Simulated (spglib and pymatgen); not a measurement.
# Sr(FeP)$_{2}$: a form to analyse

A powder of Sr(FeP)$_{2}$ is tetragonal.

Simulated powder pattern, Co Kα, λ = 1.79026 Å (kinematic, ideal powder, no thermal factors, no anomalous dispersion; the 18 strongest lines at most, above 1 %, up to 2θ = 90°):

| 2θ (°) | I/Imax (%) |
|---|---|
| 18.17 | 23 |
| 28.84 | 24 |
| 36.81 | 31 |
| 39.02 | 2.0 |
| 39.08 | 88 |
| 43.36 | 100 |
| 54.72 | 7.4 |
| 54.77 | 9.1 |
| 56.38 | 48 |
| 59.74 | 2.8 |
| 64.55 | 5.7 |
| 69.24 | 19 |
| 70.73 | 30 |
| 70.84 | 46 |
| 78.32 | 5.5 |
| 82.49 | 5.8 |
| 83.83 | 15 |

Problem. Index the lines and give the lattice centring and cell parameters.

Solution. Centring I, a = 3.790 Å, b = 3.790 Å, c = 11.340 Å, α = 90.00°, β = 90.00°, γ = 90.00°. Lines: 18.17° (002), 28.84° (101), 36.81° (004), 39.02° (110), 39.08° (103), 43.36° (112), 54.72° (114), 54.77° (105), 56.38° (200), 59.74° (202), 64.55° (211), 69.24° (204), 70.73° (213), 70.84° (116), 78.32° (008), 82.49° (215), 83.83° (220). The structure behind the pattern has space group I4/mmm (No. 139); the lines alone need not fix it.

Coordinates from mp-3299 of the Materials Project (computed, not measured). (spglib and pymatgen; tolerance 0.01 Å.)
